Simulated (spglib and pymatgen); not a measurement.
Simulated powder pattern, Fe Kα, λ = 1.93735 Å (kinematic, ideal powder, no thermal factors, no anomalous dispersion; the 14 strongest lines at most, above 1 %, up to 2θ = 90°):

```csv
2θ (°),I/Imax (%)
26.41,21
28.31,8.4
33.43,100
46.62,8.7
49.35,15
51.26,9.0
54.37,14
63.57,4.6
63.72,9.6
70.22,5.3
77.97,13
82.09,3.5
88.10,8.2
88.55,9.9
```

Task: To which candidate does the pattern belong?
A. Eu(GaP)2, P2/m (No. 10), a = 9.2411 Å, b = 3.9023 Å, c = 12.0661 Å, α = γ = 90.00°, β = 95.42°
B. GaPO4, P3₁21 (No. 152), a = b = 4.8963 Å, c = 11.0897 Å, α = β = 90.00°, γ = 120.00°
C. Zn(PO3)2, C2/c (No. 15), a = 9.7346 Å, b = 8.8614 Å, c = 4.9672 Å, α = γ = 90.00°, β = 108.27°
D. Ga2AsP, R3m, hexagonal axes (No. 160), a = b = 3.9302 Å, c = 19.2518 Å, α = β = 90.00°, γ = 120.00°

Result: B, GaPO4, P3₁21 (No. 152), a = b = 4.8963 Å, c = 11.0897 Å, α = β = 90.00°, γ = 120.00°

Other candidates: Zn(PO3)2, DFT-relaxed, Materials Project mp-8230; Eu(GaP)2, DFT-relaxed, Materials Project mp-1226022; Ga2AsP, DFT-relaxed, Materials Project mp-1224789.

Coordinates from mp-4122 of the Materials Project (computed, not measured). By spglib and pymatgen, symprec 0.01 Å.
